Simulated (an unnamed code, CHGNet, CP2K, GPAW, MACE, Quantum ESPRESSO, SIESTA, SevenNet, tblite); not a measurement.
# SIESTA on Ge(100) slab, H on the bottom face, dimerised (64 atoms): settings against a plane-wave reference

Wanted: SIESTA inputs and outputs for Ge(100) slab, H on the bottom face, dimerised (64 atoms), checked against a plane-wave reference.

Program: SIESTA 5.4.2. Level of theory: the method is named at each step. Results are calculated unless marked as measured.

**1. The structure**

The cell holds 64 atoms: 48 Ge and 16 H. Cell: a = 16.003 Å, b = 8.002 Å, c = 17.956 Å, α = 90.0°, β = 90.0°, γ = 90.0°. It derives from Ge (diamond-structure). Diamond-structure Ge (a = 5.658 Å), (100) slab of 6 atomic planes, 4 x 2 surface cells, H on the broken bonds of the bottom face, 10 Å of vacuum; top atoms paired into dimers, p(2x2) buckling; displaced by a Gaussian of 0.02 Å. Then every atom was moved at random, 0.02 Å r.m.s. a Cartesian component (hydrogen 0.6 of that). Regions: slab, 48 atoms (48 Ge); hydrogen, 16 atoms (16 H). Vacuum lies along c.

The yardstick, on the same geometry:

```
method                 : Kohn-Sham DFT, PBE, SSSP efficiency 1.3.0 pseudopotentials, plane waves (Quantum ESPRESSO 7.5); sssp-pbe-1.3.0-efficiency, cutoffs 45/360 Ry, Γ point
r.m.s. force component : 0.6118 eV/Å
longest force          : 3.712 eV/Å
time                   : 4.7 min on 4 MPI ranks of Arm Neoverse V2, shared host
CPU time               : 19 min
```

**2. PBE, DZP, shift 0.01 Ry, mesh 300 Ry**

Method: Kohn-Sham DFT, PBE, PseudoDojo 0.4.1 norm-conserving pseudopotentials (converted to PSML), numerical atomic orbitals (DZP), diagonalisation.

The .psml files are PseudoDojo norm-conserving potentials that we converted to this format, checked against plane waves on the same files for H, C, O, Si, Ge and Ca alone.

input.fdf reads:

```
SystemLabel cell
NumberOfAtoms 64
NumberOfSpecies 2
%block ChemicalSpeciesLabel
  1 32 Ge
  2 1 H
%endblock ChemicalSpeciesLabel
LatticeConstant 1.0 Ang
%block LatticeVectors
  16.00324 0.00000 0.00000
  0.00000 8.00162 0.00000
  0.00000 0.00000 17.95585
%endblock LatticeVectors
PAO.BasisSize DZP
PAO.EnergyShift 0.01 Ry
XC.Functional GGA
XC.Authors PBE
MeshCutoff 300 Ry
%block kgrid_Monkhorst_Pack
  1 0 0 0.0
  0 1 0 0.0
  0 0 1 0.0
%endblock kgrid_Monkhorst_Pack
SolutionMethod diagon
OccupationFunction FD
ElectronicTemperature 580 K
SCF.Mixer.Method Pulay
SCF.Mixer.Weight 0.05
SCF.Mixer.History 8
SCF.Mix Hamiltonian
MaxSCFIterations 300
SCF.DM.Tolerance 1e-04
SCF.H.Tolerance 1.0e-3 eV
WriteForces T
Write.HirshfeldPop T
Write.VoronoiPop T
Write.DM F
Write.H F
XML.Write F
AtomicCoordinatesFormat Fractional
%block AtomicCoordinatesAndAtomicSpecies
  0.12606 0.25051 0.32667 1
  0.00215 0.24699 0.40412 1
  0.00001 0.49928 0.48454 1
  0.12589 0.00659 0.56246 1
  0.12593 0.25153 0.64358 1
  0.00063 0.35203 0.71933 1
  0.12772 0.74774 0.32805 1
  0.00098 0.75147 0.40564 1
  0.99898 0.99893 0.48554 1
  0.12876 0.50427 0.56212 1
  0.12362 0.74897 0.64748 1
  0.00530 0.65008 0.68293 1
  0.37787 0.25327 0.32580 1
  0.25037 0.24618 0.40739 1
  0.25142 0.49782 0.48540 1
  0.37732 0.99927 0.56427 1
  0.37704 0.24972 0.64440 1
  0.25069 0.34604 0.68388 1
  0.37836 0.75067 0.32814 1
  0.25399 0.75231 0.40502 1
  0.25443 0.99562 0.48605 1
  0.37373 0.49867 0.56326 1
  0.37563 0.74476 0.64187 1
  0.24972 0.64898 0.71858 1
  0.62628 0.24782 0.32618 1
  0.50161 0.24733 0.40695 1
  0.50144 0.49548 0.48667 1
  0.62515 0.99537 0.56202 1
  0.62597 0.24095 0.64510 1
  0.50136 0.34644 0.72208 1
  0.62680 0.74806 0.32693 1
  0.50525 0.75720 0.40646 1
  0.50352 0.99500 0.48558 1
  0.62814 0.49997 0.56245 1
  0.62558 0.74183 0.64322 1
  0.50249 0.64998 0.68159 1
  0.87547 0.24592 0.32696 1
  0.75120 0.25011 0.40455 1
  0.75096 0.50858 0.48575 1
  0.87157 0.99290 0.56563 1
  0.87693 0.24780 0.64284 1
  0.74978 0.34792 0.68556 1
  0.87722 0.74438 0.32816 1
  0.75334 0.74461 0.40886 1
  0.75102 0.00136 0.48575 1
  0.87559 0.49906 0.56414 1
  0.87479 0.75159 0.64202 1
  0.75218 0.65533 0.72160 1
  0.12674 0.09339 0.27773 2
  0.12565 0.40376 0.27862 2
  0.12799 0.90915 0.28015 2
  0.12791 0.59238 0.27700 2
  0.37802 0.09790 0.27814 2
  0.37393 0.40250 0.27774 2
  0.37661 0.90406 0.27772 2
  0.37639 0.58931 0.27975 2
[... 4 atom lines left out ...]
  0.87511 0.09533 0.27900 2
  0.87346 0.40538 0.27801 2
  0.87516 0.90082 0.28180 2
  0.87623 0.59492 0.28067 2
%endblock AtomicCoordinatesAndAtomicSpecies
```

Started as:

```
$ OMP_NUM_THREADS=1 siesta < input.fdf > output.txt
```

The log of the run:

```text
Version         : 5.4.2
reinit: System Name:
reinit: System Label: cell
initatom: Reading input for the pseudopotentials and atomic orbitals ----------
Species number:   1 Atomic number:   32 Label: Ge
Species number:   2 Atomic number:    1 Label: H
Ground state valence configuration (from tables):   4s02  4p02  4d00  4f00
Ground state valence configuration (from tables):   1s01  2p00  3d00  4f00
---- Processing specs for species: Ge
GGA--PBE XC_GGA_X_PBE--XC_GGA_C_PBE pb
Semicore shell(s) with 10 electrons included in the valence for Ge
---- Processing specs for species: H
GGA--PBE XC_GGA_X_PBE--XC_GGA_C_PBE pb
Semicore shell(s): 3d
Fallback to non-perturbative polarization scheme for Ge
Please see the manual if this is not desired in principle
Ge pseudopotential only contains V_ls up to l=2 -- lmxkb reset.
H pseudopotential only contains V_ls up to l=1 -- lmxkb reset.
Using PAO.SplitTailNorm
%block ChemicalSpeciesLabel
    1   32 Ge                      # Species index, atomic number, species label
    2    1 H                       # Species index, atomic number, species label
%endblock ChemicalSpeciesLabel
%block PAO.Basis                 # Define Basis set
Ge                    4                    # Species label, number of l-shells
 n=4   0   2                         # n, l, Nzeta
   5.264      3.748
   1.000      1.000
 n=4   1   2                         # n, l, Nzeta
   6.996      5.083
   1.000      1.000
 n=3   2   1                         # n, l, Nzeta
   2.782
   1.000
 n=4   2   1                         # n, l, Nzeta
   6.996
   1.000
H                     1                    # Species label, number of l-shells
 n=1   0   2 P   1                   # n, l, Nzeta, Polarization, NzetaPol
   5.233      3.529
   1.000      1.000
%endblock PAO.Basis
coor:   Atomic-coordinates input format  =     Fractional
siesta: System type = slab
initatomlists: Number of atoms, orbitals, and projectors:     64   944   944
siesta: ******************** Simulation parameters ****************************
Total number of electrons:   688.000000
Total ionic charge:   688.000000
 Kpoints in:            1 . Kpoints trimmed:            1
siesta: k-grid: Number of k-points = 1
siesta: k-points from Monkhorst-Pack grid
siesta: k-cutoff (effective) =     4.001 Ang
siesta: k-point supercell and displacements
siesta: k-grid:     1     0     0      0.000
siesta: k-grid:     0     1     0      0.000
siesta: k-grid:     0     0     1      0.000
                     ====================================
                        Single-point calculation
                     ====================================
outcell: Unit cell vectors (Ang):
       16.003240    0.000000    0.000000
        0.000000    8.001620    0.000000
        0.000000    0.000000   17.955850
outcell: Cell vector modules (Ang)   :   16.003240    8.001620   17.955850
outcell: Cell angles (23,13,12) (deg):     90.0000     90.0000     90.0000
outcell: Cell volume (Ang**3)        :   2299.2797
Gamma-point calculation with interaction between periodic images
Gamma-point calculation with interaction between periodic images
Some features might not work optimally:
Some features might not work optimally:
e.g. DM initialization from atomic data
e.g. DM initialization from atomic data
new_DM -- step:     1
Initializing Density Matrix...
Attempting to read DM from file... Failed...
DM filled with atomic data:
InitMesh: MESH = 180 x 90 x 192 = 3110400
InitMesh: Mesh cutoff (required, used) =   300.000   316.004 Ry
stepf: Fermi-Dirac step function
        iscf     Eharris(eV)        E_KS(eV)     FreeEng(eV)     dDmax    Ef(eV) dHmax(eV)
   scf:    1  -116825.311563  -116828.221028  -116828.326816  1.328002 -4.096685  5.281305
   scf:    2  -116832.830670  -116830.666394  -116830.802693  0.036863 -4.187116  4.115210
   scf:    3  -116835.593207  -116834.082549  -116834.283764  0.092685 -4.396649  1.810528
   scf:    4  -116835.292185  -116834.732186  -116834.926552  0.024370 -4.384786  1.204829
   scf:    5  -116835.393925  -116835.084860  -116835.278619  0.018276 -4.386705  0.842170
   scf:    6  -116835.524015  -116835.348634  -116835.537890  0.036750 -4.356473  0.552169
[...]
scf:   20  -116835.427480  -116835.427482  -116835.619825  0.000035 -4.247779  0.001488
   scf:   21  -116835.427486  -116835.427484  -116835.619826  0.000033 -4.247709  0.001045
   scf:   22  -116835.427499  -116835.427492  -116835.619826  0.000049 -4.247638  0.000220
SCF Convergence by DM+H criterion
max |DM_out - DM_in|         :     0.0000489732
max |H_out - H_in|      (eV) :     0.0002199327
SCF cycle converged after 22 iterations
Using DM_out to compute the final energy and forces
siesta: E_KS(eV) =          -116835.4275
siesta: E_KS - E_eggbox =   -116835.4275
siesta: Atomic forces (eV/Ang):
     1    0.164265   -0.631025    0.198486
     2   -0.270806    0.245189    0.277523
     3    0.240245   -0.249903   -0.123347
     4    0.094784   -0.726066    0.360546
     5   -1.865677   -0.403985   -0.180372
     6    0.069349   -0.985556    0.713982
[...]
62    0.002230   -0.634214    0.049579
    63   -0.021066    0.023008   -0.343138
    64    0.045199   -0.604913   -0.702704
----------------------------------------
   Tot   -0.019990   -0.020722   -0.003261
----------------------------------------
   Max    3.349971
   Res    0.671423    sqrt( Sum f_i^2 / 3N )
----------------------------------------
   Max    3.349971    constrained
Stress tensor Voigt[x,y,z,yz,xz,xy] (kbar):      -38.05      -58.03      -18.75       -1.27        0.92       -2.69
(Free)E + p*V (eV/cell)  -116780.6883
Target enthalpy (eV/cell)  -116835.6198
siesta: Program's energy decomposition (eV):
siesta: Ebs     =    -15522.843461
siesta: Eions   =    117186.179556
siesta: Ena     =      2488.768170
siesta: Ekin    =     88038.978969
siesta: Enl     =    -61652.143206
siesta: DEna    =       154.119957
siesta: DUscf   =        11.669352
siesta: Ex      =    -27179.573671
siesta: Ec      =     -1511.067505
siesta: Exc     =    -28690.641177
siesta: Eharris =   -116835.427499
siesta: Etot    =   -116835.427492
siesta: FreeEng =   -116835.619826
siesta: Final energy (eV):
siesta:  Band Struct. =  -15522.843461
siesta:       Kinetic =   88038.978969
siesta:       Hartree =  177030.337667
siesta:         Exch. =  -27179.573671
siesta:         Corr. =   -1511.067505
siesta:   Exch.-corr. =  -28690.641177
siesta:  Ion-electron = -438371.790301
siesta:       Ion-ion =   85157.687351
siesta:         Total = -116835.427492
siesta:         Fermi =      -4.247638
siesta: Stress tensor (static) (eV/Ang**3):
siesta:    -0.023751   -0.001681    0.000573
siesta:    -0.001681   -0.036219   -0.000794
siesta:     0.000573   -0.000794   -0.011703
siesta: Cell volume =       2299.279726 Ang**3
siesta: Pressure (static):
siesta:                Solid            Molecule  Units
siesta:           0.00026020          0.00016322  Ry/Bohr**3
siesta:           0.02389076          0.01498661  eV/Ang**3
siesta:          38.27722167         24.01120231  kBar
    Orbital volume contribution        =          42.640674 eV
    (Free)E + p_basis*V_orbitals       =     -116792.979152 eV
    (Free)Eharris+ p_basis*V_orbitals  =     -116792.979160 eV
siesta: Electric dipole (a.u.)  =    0.000000   -0.000000   -0.594010
siesta: Electric dipole (Debye) =    0.000000   -0.000000   -1.509822
Hirshfeld Atomic Populations:
Atom #   charge [q] valence [e]  Species
     1     0.127041   13.872959  Ge
     2    -0.000205   14.000205  Ge
     3    -0.015881   14.015881  Ge
     4     0.038944   13.961056  Ge
     5    -0.013986   14.013986  Ge
     6    -0.031504   14.031504  Ge
[...]
49    -0.069768    1.069768  H
    50    -0.067081    1.067081  H
    51    -0.072145    1.072145  H
    52    -0.065847    1.065847  H
    53    -0.073230    1.073230  H
    54    -0.066507    1.066507  H
[...]
--------------------
 Total     0.000045
Voronoi Atomic Populations:
Atom #   charge [q] valence [e]  Species
[...]
46    -0.000135   14.000135  Ge
    47    -0.018270   14.018270  Ge
    48    -0.007017   14.007017  Ge
[...]
62    -0.081087    1.081087  H
    63    -0.078005    1.078005  H
    64    -0.068411    1.068411  H
--------------------
 Total     0.000046
```

Hardware: 1 thread of Arm Neoverse V2, shared host.

Banners, paths, timers and routine set-up lines are dropped from the logs unmarked, and long logs keep their key lines alone; longer cuts are marked.

Compared with the plane-wave run:

```yaml
r_m_s_force_component: 0.6714 eV/Å
r_m_s_difference_of_force_components: 116.9 meV/Å
longest_difference_of_force_vectors: 440.8 meV/Å
force_difference_over_r_m_s_force: 19.11 %
slope_of_forces_against_the_reference_s: 1.084
correlation_of_force_components: 0.9877
```

Length of the force difference by element (eV/Å):

```tsv
element	atoms	mean	most
Ge	48	0.19	0.44
H	16	0.086	0.12
```

The surroundings of H57, picked at random, nearest first, numbered as they follow in the input and with coordinates relative to it.

```tsv
atom	x	y	z	distance (Å)	bonds	Hirshfeld charge (e)	Fx	Fy	Fz (eV/Å)
H57	0.00	0.00	0.00	0.00	1	-0.07	0.02	0.08	-0.35
Ge25	0.03	1.24	0.85	1.51	4	0.12	-0.13	0.32	0.33
H59	0.03	-1.51	-0.02	1.51	1	-0.07	0.05	-0.21	-0.15
H58	0.02	2.53	0.02	2.53	1	-0.07	-0.01	-0.52	-0.10
Ge31	0.04	-2.75	0.86	2.89	4	0.13	0.59	0.43	0.39
Ge26	-1.97	1.24	2.30	3.27	4	0.00	0.06	0.08	-0.16
Ge38	2.03	1.26	2.26	3.29	4	0.01	-0.07	0.41	0.31
H53	-3.95	0.04	-0.01	3.95	1	-0.07	-0.02	0.00	-0.28
H60	0.10	-3.98	-0.01	3.98	1	-0.07	-0.09	-0.08	-0.31
H61	4.01	0.02	0.00	4.01	1	-0.07	-0.04	-0.44	-0.61
Ge32	-1.91	-2.68	2.29	4.01	4	0.01	-0.47	-1.31	-0.15
H60	0.10	4.03	-0.01	4.03	1	-0.07	-0.09	-0.08	-0.31
```

Forces lie 19 % from the reference's.

**3. PBE, SZ, shift 0.01 Ry, mesh 300 Ry**

Method: Kohn-Sham DFT, PBE, PseudoDojo 0.4.1 norm-conserving pseudopotentials (converted to PSML), numerical atomic orbitals (SZ), diagonalisation.

input.fdf: that of step 2 with these lines changed.

```diff
@@ -13,3 +13,3 @@
 %endblock LatticeVectors
-PAO.BasisSize DZP
+PAO.BasisSize SZ
 PAO.EnergyShift 0.01 Ry
```

The log of the run:

```text
Version         : 5.4.2
reinit: System Name:
reinit: System Label: cell
initatom: Reading input for the pseudopotentials and atomic orbitals ----------
Species number:   1 Atomic number:   32 Label: Ge
Species number:   2 Atomic number:    1 Label: H
Ground state valence configuration (from tables):   4s02  4p02  4d00  4f00
[... lines left out ...]
SCF Convergence by DM+H criterion
[... lines left out ...]
SCF cycle converged after 20 iterations
[... lines left out ...]
   Max    4.398647
[... lines left out ...]
   Max    4.398647    constrained
Stress tensor Voigt[x,y,z,yz,xz,xy] (kbar):      -66.71      -95.64      -41.99       -1.96        0.92       -3.10
[... lines left out ...]
siesta: FreeEng =   -116783.764632
[... lines left out ...]
siesta:         Fermi =      -4.620312
[... lines left out ...]
siesta:          68.11374088         36.13322045  kBar
    Orbital volume contribution        =          20.740384 eV
    (Free)E + p_basis*V_orbitals       =     -116763.024249 eV
    (Free)Eharris+ p_basis*V_orbitals  =     -116763.024249 eV
siesta: Electric dipole (a.u.)  =   -0.000000    0.000000    2.187408
siesta: Electric dipole (Debye) =   -0.000000    0.000000    5.559835
Hirshfeld Atomic Populations:
Atom #   charge [q] valence [e]  Species
     1     0.121001   13.878999  Ge
     2    -0.004063   14.004063  Ge
     3    -0.023819   14.023819  Ge
[...]
49    -0.067899    1.067899  H
    50    -0.063881    1.063881  H
    51    -0.070872    1.070872  H
[...]
--------------------
 Total    -0.000014
Voronoi Atomic Populations:
Atom #   charge [q] valence [e]  Species
[...]
47    -0.009533   14.009533  Ge
    48     0.042320   13.957680  Ge
[...]
63    -0.103698    1.103698  H
    64    -0.088753    1.088753  H
--------------------
 Total    -0.000013
```

Compared with the plane-wave run:

* r.m.s. force component: 1.091 eV/Å
* r.m.s. difference of force components: 659.1 meV/Å
* longest difference of force vectors: 1983 meV/Å
* force difference over r.m.s. force: 107.7 %
* slope of forces against the reference's: 1.51
* correlation of force components: 0.8467

This is a coarse setting, run to see what it loses.

Against the first run (19 %), the force difference from the reference is 108 %, with 448 basis functions against 944: the smaller basis costs accuracy.

**4. PBE, DZ, shift 0.01 Ry, mesh 300 Ry**

Method: Kohn-Sham DFT, PBE, PseudoDojo 0.4.1 norm-conserving pseudopotentials (converted to PSML), numerical atomic orbitals (DZ), diagonalisation.

input.fdf: that of step 3 with these lines changed.

```diff
@@ -13,3 +13,3 @@
 %endblock LatticeVectors
-PAO.BasisSize SZ
+PAO.BasisSize DZ
 PAO.EnergyShift 0.01 Ry
```

The log of the run:

```text
Version         : 5.4.2
reinit: System Name:
reinit: System Label: cell
initatom: Reading input for the pseudopotentials and atomic orbitals ----------
Species number:   1 Atomic number:   32 Label: Ge
Species number:   2 Atomic number:    1 Label: H
Ground state valence configuration (from tables):   4s02  4p02  4d00  4f00
Ground state valence configuration (from tables):   1s01  2p00  3d00  4f00
---- Processing specs for species: Ge
GGA--PBE XC_GGA_X_PBE--XC_GGA_C_PBE pb
Semicore shell(s) with 10 electrons included in the valence for Ge
---- Processing specs for species: H
GGA--PBE XC_GGA_X_PBE--XC_GGA_C_PBE pb
Semicore shell(s): 3d
Ge pseudopotential only contains V_ls up to l=2 -- lmxkb reset.
Using PAO.SplitTailNorm
%block ChemicalSpeciesLabel
[... lines left out ...]
Total number of electrons:   688.000000
[... lines left out ...]
stepf: Fermi-Dirac step function
        iscf     Eharris(eV)        E_KS(eV)     FreeEng(eV)     dDmax    Ef(eV) dHmax(eV)
[... lines left out ...]
SCF Convergence by DM+H criterion
[... lines left out ...]
SCF cycle converged after 20 iterations
[... lines left out ...]
   Max    3.386736
[... lines left out ...]
   Max    3.386736    constrained
Stress tensor Voigt[x,y,z,yz,xz,xy] (kbar):      -32.25      -55.74      -12.81       -1.22        0.89       -2.64
[... lines left out ...]
siesta: Exc     =    -28738.721290
siesta: Eharris =   -116814.354933
siesta: Etot    =   -116814.354933
siesta: FreeEng =   -116814.549150
siesta: Final energy (eV):
siesta:  Band Struct. =  -15327.539604
siesta:       Kinetic =   88462.589600
siesta:       Hartree =  177211.020080
siesta:         Exch. =  -27226.973739
siesta:         Corr. =   -1511.747551
siesta:   Exch.-corr. =  -28738.721290
siesta:  Ion-electron = -438906.930675
siesta:       Ion-ion =   85157.687351
siesta:         Total = -116814.354933
siesta:         Fermi =      -4.194769
siesta: Stress tensor (static) (eV/Ang**3):
siesta:    -0.020129   -0.001650    0.000553
siesta:    -0.001650   -0.034789   -0.000760
siesta:     0.000553   -0.000760   -0.007992
siesta: Cell volume =       2299.279726 Ang**3
siesta: Pressure (static):
siesta:                Solid            Molecule  Units
siesta:           0.00022839          0.00014023  Ry/Bohr**3
siesta:           0.02097017          0.01287537  eV/Ang**3
siesta:          33.59791556         20.62862193  kBar
    Orbital volume contribution        =          28.126937 eV
    (Free)E + p_basis*V_orbitals       =     -116786.422213 eV
    (Free)Eharris+ p_basis*V_orbitals  =     -116786.422213 eV
siesta: Electric dipole (a.u.)  =    0.000000   -0.000000   -1.128480
siesta: Electric dipole (Debye) =    0.000000   -0.000000   -2.868309
Hirshfeld Atomic Populations:
Atom #   charge [q] valence [e]  Species
     1     0.125439   13.874561  Ge
     2     0.000705   13.999295  Ge
     3    -0.019255   14.019255  Ge
[...]
49    -0.067823    1.067823  H
    50    -0.065354    1.065354  H
    51    -0.070235    1.070235  H
[...]
--------------------
 Total     0.000008
Voronoi Atomic Populations:
Atom #   charge [q] valence [e]  Species
[...]
47    -0.012652   14.012652  Ge
    48    -0.005742   14.005742  Ge
[...]
63    -0.060582    1.060582  H
    64    -0.051242    1.051242  H
--------------------
 Total     0.000008
```

Against the reference:

* r.m.s. force component: 0.6923 eV/Å
* r.m.s. difference of force components: 130.3 meV/Å
* longest difference of force vectors: 519.9 meV/Å
* force difference over r.m.s. force: 21.29 %
* slope of forces against the reference's: 1.118
* correlation of force components: 0.9876

This is a coarse setting, run to see what it loses.

Against the first run (19 %), the force difference from the reference is 21 %, with 656 basis functions against 944: the smaller basis costs accuracy.

(Continued in part 2 of 2.)

[Also dropped from logs without a mark: logging warnings of Python, and SIESTA's first energy breakdown and zero terms.]

[Logs are printed without paths, hosts, clocks, repeated set-up lines and the standing remarks that a program may print on its own settings, such as how far it seeks lower states.]

[Hosts, paths, dates, database ids (printed as entryN), source tags and the programs' standing remarks are cut or masked in the printed files.]
